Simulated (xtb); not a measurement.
Mg(SeH)(OSiH3) (H₄MgOSeSi), SMILES [SeH][Mg][O][SiH3]. All values are semi-empirical tight-binding results from xtb (GFN2-xTB unless named), good for trends rather than for accurate numbers. The structure is a stationary point at GFN2-xTB. The structure was generated by enumeration; whether it is a known compound was not checked. One conformer was computed; it need not be the lowest.

Optimised geometry:

```xyz
8

Mg     0.1364    -0.3589     0.3738
Se    -1.3536     1.3833     0.9070
H     -1.5475     0.9802     2.2798
O      1.1705    -1.2158    -0.7395
Si     2.1041    -1.9609    -1.8106
H      1.2359    -2.7275    -2.7221
H      3.0068    -2.8582    -1.0683
H      2.8700    -0.9412    -2.5493
```

For metal compounds this method's bond lengths and energies can be far off.

Computed properties:
```
Property                                       Value
-------------------------------------  -------------
orbital gap                                  2.21 eV
zero-point energy                      20.7 kcal/mol
G − E(el) at 298.15 K (modified RRHO)  -1.3 kcal/mol
```

Computed atomic charges and the Wiberg bond orders between heavy atoms:
charges (e) Mg1 0.46, Se2 -0.26, H3 0.15, O4 -0.53, Si5 0.50, H6 -0.11, H7 -0.11, H8 -0.11. Bond orders Mg1–Se2 1.07, Mg1–O4 0.86, O4–Si5 1.21.
